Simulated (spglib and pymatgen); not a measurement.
```
CELL_PARAMETERS angstrom
      7.84859     4.53138     3.62558
     -7.84859     4.53138     3.62558
      0.00000    -9.06277     3.62558
ATOMIC_POSITIONS crystal
  Tb 0.70427 0.97891 0.90738
  Tb 0.29573 0.02109 0.09262
  Tb 0.90738 0.70427 0.97891
  Tb 0.09262 0.29573 0.02109
  Tb 0.97891 0.90738 0.70427
  Tb 0.02109 0.09262 0.29573
  Tb 0.50000 0.50000 0.50000
  Ru 0.00000 0.00000 0.00000
  I  0.83948 0.53580 0.61390
  I  0.16052 0.46420 0.38610
  I  0.61390 0.83948 0.53580
  I  0.38610 0.16052 0.46420
  I  0.53580 0.61390 0.83948
  I  0.46420 0.38610 0.16052
  I  0.07441 0.22895 0.67839
  I  0.92559 0.77105 0.32161
  I  0.67839 0.07441 0.22895
  I  0.32161 0.92559 0.77105
  I  0.22895 0.67839 0.07441
  I  0.77105 0.32161 0.92559
```

Task: Give the reciprocal lattice vectors (with 2π) and the volume of the Brillouin zone.

Result: rows in 1/Å:
```
 0.4003   0.2311   0.5777
-0.4003   0.2311   0.5777
 0.0000  -0.4622   0.5777
```

Zone volume 0.3206 Å⁻³.

Task: Reduce the Γ-centred 4×4×4 Monkhorst–Pack mesh by symmetry and time reversal: how many points are left?

Result: 14 of 64.

Coordinates from mp-1188900 of the Materials Project (computed, not measured). Analysis: spglib and pymatgen, 0.01 Å.
